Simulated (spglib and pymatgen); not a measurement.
Simulated powder pattern, Cu Kα, λ = 1.54184 Å (kinematic, ideal powder, no thermal factors, no anomalous dispersion; the 14 strongest lines at most, above 1 %, up to 2θ = 90°):

```tsv
2θ (°)	I/Imax (%)
12.11	63
13.11	69
14.65	33
15.63	36
18.55	100
24.34	28
25.33	38
25.34	28
25.35	23
27.70	48
28.54	37
29.56	18
31.56	18
33.68	33
```

Task: Pick the candidate that matches the pattern.
A) KPHNO2, R-3, hexagonal axes (No. 148), a = b = 12.8986 Å, c = 10.2662 Å, α = β = 90.00°, γ = 120.00°
B) CoP4H16(NO8)2, P-1 (No. 2), a = 7.0503 Å, b = 7.1772 Å, c = 7.7054 Å, α = 79.95°, β = 69.26°, γ = 88.74°
C) Tl2ZnP4H8O16, P-1 (No. 2), a = 7.0641 Å, b = 7.3906 Å, c = 7.7921 Å, α = 82.13°, β = 71.03°, γ = 88.77°
D) ZnP4H16(NO8)2, P-1 (No. 2), a = 7.1477 Å, b = 7.4193 Å, c = 7.8386 Å, α = 80.73°, β = 71.09°, γ = 89.75°

Result: D, ZnP4H16(NO8)2, P-1 (No. 2), a = 7.1477 Å, b = 7.4193 Å, c = 7.8386 Å, α = 80.73°, β = 71.09°, γ = 89.75°

Other candidates: KPHNO2, DFT-relaxed, Materials Project mp-23942; CoP4H16(NO8)2, DFT-relaxed, Materials Project mp-24300; Tl2ZnP4H8O16, DFT-relaxed, Materials Project mp-1187832.

Coordinates from mp-24267 of the Materials Project (computed, not measured). (spglib and pymatgen; tolerance 0.01 Å.)
